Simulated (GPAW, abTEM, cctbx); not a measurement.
## TaCo3: the scripts behind a bonding study

Short scripts, each with its output. The structure was built from the Cu3Au structure type, with a starting volume within about 10 % of a database entry's, and then relaxed; it need not be the stable form.

## 1. Relax the structure

```text
cell
1.0
     3.502723297    0.000000000    0.000000000
     0.000000000    3.502723297    0.000000000
     0.000000000    0.000000000    3.502723297
Ta Co
1 3
Direct
0.000000000 0.000000000 0.000000000
0.000000000 0.500000000 0.500000000
0.500000000 0.000000000 0.500000000
0.500000000 0.500000000 0.000000000
```

```python
from ase.constraints import FixSymmetry
from ase.filters import FrechetCellFilter
from ase.io import read, write
from ase.optimize import BFGS
from ase.parallel import parprint
from gpaw import GPAW, PW, FermiDirac

atoms = read("start.vasp")
atoms.set_initial_magnetic_moments([0, 2, 2, 2])
atoms.set_constraint(FixSymmetry(atoms))
atoms.calc = GPAW(mode=PW(570), xc="PBE", kpts={"size": (5, 5, 5), "gamma": True},
                 occupations=FermiDirac(0.1), maxiter=120, symmetry={"tolerance": 1e-5}, txt="relax.txt")
BFGS(FrechetCellFilter(atoms), maxstep=0.15).run(fmax=0.03, steps=40)
parprint("cell  %.4f %.4f %.4f  %.2f %.2f %.2f" % tuple(atoms.cell.cellpar()))
parprint("volume %.3f A^3, largest force %.3f eV/A, largest stress %.2f GPa" % (atoms.get_volume(), abs(atoms.get_forces()).max(), 160.218 * abs(atoms.get_stress()).max()))
atoms.set_constraint()
write("relaxed.vasp", atoms, direct=True)
```

```console
$ OMP_NUM_THREADS=1 mpirun -n 4 gpaw python run.py > gpaw.log
```

```text
      Step        Energy          fmax
BFGS:    0      -35.096963        2.391941
BFGS:    1      -35.326959        1.783789
BFGS:    2      -35.660400        0.187572
BFGS:    3      -35.668984        0.017695
cell  3.6331 3.6331 3.6331  90.00 90.00 90.00
volume 47.955 A^3, largest force 0.000 eV/A, largest stress 0.24 GPa
```

Time: 55 s on 4 cores of Arm Neoverse N1 (shared host), peak memory 0.81 GiB.

## 2. Build the all-electron density and subtract free atoms

```text
cell
1.0
     3.633093520    0.000000000    0.000000000
     0.000000000    3.633093520    0.000000000
     0.000000000    0.000000000    3.633093520
Ta Co
1 3
Direct
0.000000000 0.000000000 0.000000000
0.000000000 0.500000000 0.500000000
0.500000000 0.000000000 0.500000000
0.500000000 0.500000000 0.000000000
```

```python
import numpy as np
from ase.io import read
from ase.units import Bohr
from gpaw import GPAW, PW, FermiDirac
from gpaw.calculator import GPAW as OldGPAW
from gpaw.mpi import serial_comm, world
from scipy.special import erfc
from scipy.spatial import cKDTree

atoms = read("cell.vasp")
atoms.set_initial_magnetic_moments([0, 2, 2, 2])
atoms.calc = GPAW(mode=PW(450), xc="PBE", kpts={"size": (7, 7, 7), "gamma": True},
                 occupations=FermiDirac(0.1), maxiter=120, symmetry={"tolerance": 1e-5}, txt="scf.txt")
atoms.get_potential_energy()
rho = atoms.calc.get_all_electron_density(gridrefinement=2)
moments = atoms.get_magnetic_moments() if atoms.calc.get_number_of_spins() == 2 else np.zeros(len(atoms))
total = atoms.get_magnetic_moment() if moments.any() else 0.0
if world.rank == 0:
    free = OldGPAW(mode=PW(450), xc="PBE", txt=None, communicator=serial_comm)
    neutral = atoms.copy()
    neutral.set_initial_magnetic_moments(None)
    free.initialize(neutral)
    free.set_positions(neutral)
    drho = rho - free.get_all_electron_density(gridrefinement=2)
    # GPAW starts from confined atoms: exchange their smooth part for that of the datasets' free atoms
    h = np.stack(np.meshgrid(*[np.fft.fftfreq(n, 1 / n) for n in drho.shape], indexing="ij"), -1)
    gabs = np.linalg.norm(h @ atoms.cell.reciprocal(), axis=-1)
    tails = np.fft.fftn(free.get_pseudo_density(gridrefinement=2))
    g, form, v0 = np.linspace(0, gabs.max(), 1500), {}, 0
    for e in set(atoms.symbols):
        idx = atoms.symbols.search(e)
        d = free.setups[idx[0]].data
        r, w = d.rgd.r_g * Bohr, d.rgd.r_g**2 * d.rgd.dr_g
        j0 = np.sinc(2 * g[:, None] * r)
        smooth = sum(f * p**2 for f, p in zip(d.f_j, d.phit_jg)) + np.sqrt(4 * np.pi) * d.nct_g
        full = sum(f * p**2 for f, p in zip(d.f_j, d.phi_jg)) + np.sqrt(4 * np.pi) * d.nc_g
        phase = sum(np.exp(-2j * np.pi * h @ s) for s in atoms.get_scaled_positions()[idx])
        tails -= np.interp(gabs, g, j0 @ (smooth * w)) * phase * drho.size / atoms.get_volume()
        form[e] = j0 @ (full * w)
        v0 += 2 * np.pi / 3 * 14.3996 * (full * w * r**2).sum() * len(idx)  # V A^3
    tails *= 0.5 * erfc((gabs - 1.8) / 0.25)  # the tails differ at long wavelengths alone
    drho += np.fft.ifftn(tails).real  # crystal minus superposed spherical free atoms
    np.save("drho.npy", drho)
    dv = atoms.get_volume() / drho.size
    print("grid", drho.shape, " electrons %.3f" % (rho.sum() * dv), " moved by bonding %.3f e" % (abs(drho).sum() * dv / 2))
    pts = np.indices(drho.shape).reshape(3, -1).T / drho.shape @ atoms.cell
    shifts = (np.indices((3, 3, 3)).reshape(3, -1).T - 1) @ atoms.cell
    images = (atoms.positions[None] + shifts[:, None]).reshape(-1, 3)
    dist, idx = cKDTree(images).query(pts, k=4)
    out = drho.ravel()[dist[:, 0] > 0.5]
    print("deformation density beyond 0.5 A of the nuclei: max %.3f, min %.3f e/A^3" % (out.max(), out.min()))
    tie = dist < dist[:, :1] + 1e-4
    q = -np.bincount((idx % len(atoms))[tie], (drho.ravel()[:, None] / tie.sum(1, keepdims=True) * tie)[tie], len(atoms)) * dv
    print("atom        x       y       z   Voronoi charge  moment")
    for a, s, c, m in zip(atoms, atoms.get_scaled_positions(), q, moments):
        print("%-2s%-3d %7.4f %7.4f %7.4f %10.3f %10.2f" % (a.symbol, a.index + 1, *s, c, m))
    np.savez("free.npz", g=g, **form)
    print("mean inner potential of superposed free atoms %.3f V" % (v0 / atoms.get_volume()))
    print("total magnetic moment %.3f muB" % total)
```

```console
$ OMP_NUM_THREADS=1 mpirun -n 4 gpaw python run.py > gpaw.log
```

```text
grid (36, 36, 36)  electrons 154.000  moved by bonding 0.948 e
deformation density beyond 0.5 A of the nuclei: max 0.507, min -0.246 e/A^3
atom        x       y       z   Voronoi charge  moment
Ta1    0.0000  0.0000  0.0000      0.385      -0.00
Co2    0.0000  0.5000  0.5000     -0.128       0.00
Co3    0.5000  0.0000  0.5000     -0.128       0.00
Co4    0.5000  0.5000  0.0000     -0.128       0.00
mean inner potential of superposed free atoms 32.187 V
total magnetic moment 0.000 muB
```

Time: 38 s.

## 3. Fourier-transform the difference

```python
from cctbx import adptbx, crystal, miller, xray
from cctbx.eltbx import tiny_pse
import numpy as np

cs = crystal.symmetry(unit_cell=(3.6331, 3.6331, 3.6331, 90, 90, 90), space_group_symbol='Hall: -P 4 2 3')  # Pm-3m
atoms = [  # label, site, U (iso, or U11 U22 U33 U12 U13 U23 in A^2), occupancy
    ("Ta1", (0, 0, 0), 0.0000, 1),
    ("Co1", (0, 0.5, 0.5), 0.0000, 1),
]
xs = xray.structure(crystal_symmetry=cs)
for label, site, u, occ in atoms:
    u = adptbx.u_cif_as_u_star(cs.unit_cell(), u) if isinstance(u, tuple) else u
    xs.add_scatterer(xray.scatterer(label, site=site, u=u, occupancy=occ))
xs.scattering_type_registry(table="wk1995")
drho = np.load("drho.npy")
T = np.array([[1, 0, 0], [0, 1, 0], [0, 0, 1]])  # conventional axes in terms of the primitive ones
dF = np.fft.ifftn(drho) * 47.95454  # electrons a conventional cell, indexed by primitive hkl
ms = miller.build_set(cs, anomalous_flag=False, d_min=0.9).sort("resolution")
iam = ms.structure_factors_from_scatterers(xs, algorithm="direct").f_calc()
p1 = xs.expand_to_p1()
z = np.array([tiny_pse.table(sc.scattering_type).atomic_number() for sc in p1.scatterers()])
x = np.array(p1.sites_frac())
free = np.load("free.npz")
print("static structure factors of the conventional cell: F in electrons, V (Mott-Bethe) in volts")
print("   h  k  l      d  |F| table  |F| free   |F| DFT   change   |V| free  |V| DFT  change %")
for h, d, table in list(zip(ms.indices(), ms.d_spacings().data(), iam.data()))[:16]:
    df = dF[tuple(np.rint(np.linalg.solve(T, h)).astype(int))]
    phase = np.exp(2j * np.pi * x @ h)
    f = sum(np.interp(1 / d, free["g"], free[sc.scattering_type]) * p for sc, p in zip(p1.scatterers(), phase))
    fz = (z * phase).sum()
    c = 14.3996 * d * d / (np.pi * cs.unit_cell().volume())
    v0, v1 = abs(fz - f) * c, abs(fz - f - df) * c
    print("%4d%3d%3d %7.4f %9.3f %9.3f %9.3f %8.3f %9.3f %8.3f %8s" % (h + (d, abs(table), abs(f), abs(f + df), abs(f + df) - abs(f), v0, v1, "%.1f" % (100 * (v1 / v0 - 1)) if v0 > 0.02 else "-")))
```

```console
$ python run.py
```

```text
static structure factors of the conventional cell: F in electrons, V (Mott-Bethe) in volts
   h  k  l      d  |F| table  |F| free   |F| DFT   change   |V| free  |V| DFT  change %
   0  1  0  3.6331    42.748    42.726    42.527   -0.198     4.131    4.381      6.1
   0  1  1  2.5690    40.742    40.758    40.525   -0.233     3.306    3.454      4.5
   1  1  1  2.0976   118.307   117.861   117.745   -0.116    15.198   15.247      0.3
   0  2  0  1.8166   112.069   111.609   111.394   -0.215    13.370   13.438      0.5
   0  2  1  1.6248    36.862    36.839    36.840    0.001     2.311    2.311     -0.0
   1  2  1  1.4832    35.860    35.836    35.962    0.126     2.137    2.111     -1.2
   0  2  2  1.2845    94.080    93.905    93.913    0.008     9.477    9.476     -0.0
   1  2  2  1.2110    33.360    33.339    33.461    0.121     1.775    1.758     -1.0
   0  3  0  1.2110    33.360    33.339    33.447    0.108     1.775    1.760     -0.8
   0  3  1  1.1489    32.658    32.634    32.639    0.005     1.686    1.686     -0.0
   1  3  1  1.0954    84.898    84.830    84.813   -0.016     7.933    7.935      0.0
   2  2  2  1.0488    82.361    82.309    82.292   -0.017     7.537    7.539      0.0
   0  3  2  1.0076    30.830    30.780    30.783    0.002     1.477    1.477     -0.0
   1  3  2  0.9710    30.293    30.231    30.207   -0.023     1.421    1.423      0.1
   0  4  0  0.9083    74.040    74.020    74.029    0.009     6.306    6.306     -0.0
```

Time: 0.49 s on 1 core of Arm Neoverse N1 (shared host), peak memory 0.07 GiB.

## 4. Scan a probe

```python
import abtem
import numpy as np
from ase.build import make_supercell
from ase.io import read

abtem.config.set({"dask.lazy": False, "fft": "fftw", "diagnostics.progress_bar": False})
M = [[0, -1, 0], [1, 0, 0], [0, 0, 1]]  # rows: x, y and beam direction in the primitive cell's axes
unit = make_supercell(read("cell.vasp"), M)
unit.set_cell(list(unit.cell.lengths()) + [90, 90, 90], scale_atoms=True)
unit.positions[:, 2] += 0.9083  # keeps atomic planes off the slice boundaries
unit.wrap()
slab = unit * (4, 4, 8)
print(slab.get_chemical_formula(), "| box %.2f x %.2f x %.2f A" % tuple(slab.cell.lengths()))

# change of the potential by bonding, from the DFT deformation density (Poisson's equation term by term)
drho = np.load("drho.npy")
prim = read("cell.vasp")
h = np.stack(np.meshgrid(*[np.fft.fftfreq(n, 1 / n) for n in drho.shape], indexing="ij"), -1).reshape(-1, 3).astype(int)
g2 = ((h @ prim.cell.reciprocal()) ** 2).sum(1)
keep = (g2 > 0) & (g2 < 2.5**2)
shape = (26, 26, 22)
vg = np.zeros(shape, complex)
hm = h[keep] @ np.array(M).T
move = np.exp(-2j * np.pi * hm[:, 2] * (0.9083 / unit.cell[2, 2] - 0.5 / shape[2]))  # the same shift, sampled at mid-points
vg[tuple(hm.T % np.array(shape)[:, None])] = -14.3996 / np.pi * (np.fft.fftn(drho).ravel() / drho.size)[keep] / g2[keep] * move
dV = np.fft.ifftn(vg).real * vg.size
dV = dV.reshape(26, 26, 2, 11).mean(3) * unit.cell[2, 2] / 2  # V A, projected in each slice
dV = np.tile(dV.transpose(2, 0, 1), (8, 4, 4))


def build(atoms):
    p = abtem.Potential(atoms, gpts=(104, 104), slice_thickness=[slab.cell[2, 2] / 16] * 16,
                        parametrization="lobato", projection="infinite", exit_planes=8).build()
    p.array[:] += BONDING * dV
    return p


def potentials():
    yield build(slab)  # atoms at rest


for label, BONDING in (("IAM", 0.0), ("DFT", 1.0)):
    print("=====", label)
    potential = build(slab)
    print("grid", potential.gpts, "slices", potential.num_slices)
    thickness = potential.exit_thicknesses
    probe = abtem.Probe(energy=100000, semiangle_cutoff=25)
    probe.grid.match(potential)
    print("wavelength %.5f A, largest angle on the grid %.0f mrad" % (probe.wavelength, min(probe.cutoff_angles)))
    detectors = {"ABF": (12, 25), "BF": (0, 12), "LAADF": (30, 80)}  # mrad
    columns = [  # name, x, y (A)
        ("Ta", 0.000, 0.000),
        ("Co", 1.817, 0.000),
        ("void", 0.908, 0.908),
    ]
    scan = abtem.GridScan(start=(0.0000, 0.0000), end=(3.6331, 3.6331), gpts=(11, 11), endpoint=False)
    dets = [abtem.AnnularDetector(*v) for v in detectors.values()] + [abtem.PixelatedDetector(max_angle=38)]
    runs = [probe.scan(p, scan=scan, detectors=dets, max_batch=32) for p in potentials()]
    out = [sum(x[1:], x[0]) / len(x) for x in zip(*runs)]
    images = dict(zip(detectors, out))
    images["iCOM"] = out[-1].center_of_mass().integrate_gradient()
    np.save(label + "_pacbed.npy", out[-1].array.mean(axis=(1, 2)))
    print("PACBED pixel %.3f x %.3f mrad" % out[-1].angular_sampling)
    for name, im in images.items():
        im = im.interpolate(sampling=0.1, boundary="periodic").gaussian_filter(0.25)
        np.save(label + "_" + name + ".npy", im.array)
        print(name, "signal at the columns" + (", fraction of the beam" if name in detectors else ""))
        print("  t (A)     mean" + "".join("%10s" % c[0][:9] for c in columns))
        for t, a in list(zip(thickness, im.array))[1:]:
            at = [a[round((x - 0.0000) / im.sampling[0]) % a.shape[0], round((y - 0.0000) / im.sampling[1]) % a.shape[1]] for _, x, y in columns]
            print("%7.1f %8.5f" % (t, a.mean()) + "".join("%10.5f" % v for v in at))
```

```console
$ python run.py
```

```text
Co384Ta128 | box 14.53 x 14.53 x 29.06 A
===== IAM
grid (104, 104) slices 16
wavelength 0.03701 A, largest angle on the grid 89 mrad
PACBED pixel 2.547 x 2.547 mrad
ABF signal at the columns, fraction of the beam
  t (A)     mean        Ta        Co      void
   14.5  0.64324   0.30648   0.52382   0.69550
   29.1  0.56043   0.33911   0.32839   0.63783
BF signal at the columns, fraction of the beam
  t (A)     mean        Ta        Co      void
   14.5  0.20172   0.07109   0.18701   0.24300
   29.1  0.17094   0.07599   0.13043   0.23798
LAADF signal at the columns, fraction of the beam
  t (A)     mean        Ta        Co      void
   14.5  0.08465   0.29703   0.18262   0.02793
   29.1  0.12157   0.12684   0.25031   0.05816
iCOM signal at the columns
  t (A)     mean        Ta        Co      void
   14.5  0.03768   0.09036   0.07362   0.01564
   29.1  0.03768   0.06528   0.08757   0.00962
===== DFT
grid (104, 104) slices 16
wavelength 0.03701 A, largest angle on the grid 89 mrad
PACBED pixel 2.547 x 2.547 mrad
ABF signal at the columns, fraction of the beam
  t (A)     mean        Ta        Co      void
   14.5  0.64281   0.30514   0.52396   0.69519
   29.1  0.55936   0.33839   0.32876   0.63699
BF signal at the columns, fraction of the beam
  t (A)     mean        Ta        Co      void
   14.5  0.20161   0.07120   0.18688   0.24283
   29.1  0.17066   0.07718   0.13004   0.23718
LAADF signal at the columns, fraction of the beam
  t (A)     mean        Ta        Co      void
   14.5  0.08502   0.29777   0.18275   0.02822
   29.1  0.12251   0.12716   0.25072   0.05915
iCOM signal at the columns
  t (A)     mean        Ta        Co      void
   14.5  0.03860   0.09349   0.07403   0.01645
   29.1  0.03860   0.06999   0.08759   0.01037
```

Time: 9.1 s.

## 5. Get the inner potential from a slab

```python
import numpy as np
from ase.io import read
from ase.units import Bohr
from gpaw import GPAW, PW, FermiDirac
from gpaw.calculator import GPAW as OldGPAW
from gpaw.mpi import serial_comm, world
from scipy.special import erfc
from ase.build import make_supercell

M = [[0, -1, 0], [1, 0, 0], [0, 0, 1]]  # rows: x, y and surface normal in the primitive cell's axes
unit = make_supercell(read("cell.vasp"), M)
unit.set_cell(list(unit.cell.lengths()) + [90, 90, 90], scale_atoms=True)
unit.positions[:, 2] -= 0.9100
unit.wrap()
atoms = unit * (1, 1, 3)
thickness = atoms.cell[2, 2]
atoms.center(vacuum=6, axis=2)
atoms.pbc = (True, True, False)
atoms.set_initial_magnetic_moments([{'Co': 2}.get(e, 0) for e in atoms.symbols])
atoms.calc = GPAW(mode=PW(450), xc="PBE", kpts={"size": (5, 5, 1), "gamma": True},
                 occupations=FermiDirac(0.1), maxiter=120, symmetry={"tolerance": 1e-5}, poissonsolver={"dipolelayer": "xy"}, txt="slab.txt")
atoms.get_potential_energy()
rho = atoms.calc.get_all_electron_density(gridrefinement=2)
v = atoms.calc.get_electrostatic_potential().mean(axis=(0, 1))
ef = atoms.calc.get_fermi_level()
if world.rank == 0:
    free = OldGPAW(mode=PW(450), xc="PBE", txt=None, communicator=serial_comm)
    neutral = atoms.copy()
    neutral.set_initial_magnetic_moments(None)
    free.initialize(neutral)
    free.set_positions(neutral)
    drho = rho - free.get_all_electron_density(gridrefinement=2)
    # GPAW starts from confined atoms: exchange their smooth part for that of the datasets' free atoms
    h = np.stack(np.meshgrid(*[np.fft.fftfreq(n, 1 / n) for n in drho.shape], indexing="ij"), -1)
    gabs = np.linalg.norm(h @ atoms.cell.reciprocal(), axis=-1)
    tails = np.fft.fftn(free.get_pseudo_density(gridrefinement=2))
    g, form, v0 = np.linspace(0, gabs.max(), 1500), {}, 0
    for e in set(atoms.symbols):
        idx = atoms.symbols.search(e)
        d = free.setups[idx[0]].data
        r, w = d.rgd.r_g * Bohr, d.rgd.r_g**2 * d.rgd.dr_g
        j0 = np.sinc(2 * g[:, None] * r)
        smooth = sum(f * p**2 for f, p in zip(d.f_j, d.phit_jg)) + np.sqrt(4 * np.pi) * d.nct_g
        full = sum(f * p**2 for f, p in zip(d.f_j, d.phi_jg)) + np.sqrt(4 * np.pi) * d.nc_g
        phase = sum(np.exp(-2j * np.pi * h @ s) for s in atoms.get_scaled_positions()[idx])
        tails -= np.interp(gabs, g, j0 @ (smooth * w)) * phase * drho.size / atoms.get_volume()
        form[e] = j0 @ (full * w)
        v0 += 2 * np.pi / 3 * 14.3996 * (full * w * r**2).sum() * len(idx)  # V A^3
    tails *= 0.5 * erfc((gabs - 1.8) / 0.25)  # the tails differ at long wavelengths alone
    drho += np.fft.ifftn(tails).real  # crystal minus superposed spherical free atoms
    n = drho.mean(axis=(0, 1))
    dz = atoms.cell[2, 2] / len(n)
    dV = 180.951 * np.cumsum(np.cumsum(n)) * dz**2  # V; d2V/dz2 = e n / eps0, zero in the vacuum below
    step = dV[-1]
    print(atoms.get_chemical_formula(), "| slab of %.3f A, cell height %.2f A" % (thickness, atoms.cell[2, 2]))
    print("vacuum step across the slab %.3f V" % step)
    print("Fermi level below the vacuum: %.2f eV (bottom), %.2f eV (top)" % (v[3] - ef, v[-4] - ef))
    inside = np.arange(len(n)) * dz
    ramp = np.clip((inside - atoms.cell[2, 2] / 2) / thickness + 0.5, 0, 1) * step
    print("change of the mean inner potential by bonding %.3f V" % ((dV - ramp).sum() * dz / thickness))
    np.save("profile.npy", np.c_[inside, n, dV])
```

```console
$ OMP_NUM_THREADS=1 mpirun -n 4 gpaw python run.py > gpaw.log
```

```text
Co9Ta3 | slab of 10.899 A, cell height 21.08 A
vacuum step across the slab -0.327 V
Fermi level below the vacuum: 4.47 eV (bottom), 4.75 eV (top)
change of the mean inner potential by bonding -4.924 V
```

Time: 9.3 min.

[Outputs are excerpts: Python notices, other lines and further rows are left out; steps that failed or that the build refused (PBEsol, TPSS) are not shown.]

[Logs are printed without paths, hosts, clocks, repeated set-up lines and the standing remarks that a program may print on its own settings, such as how far it seeks lower states.]
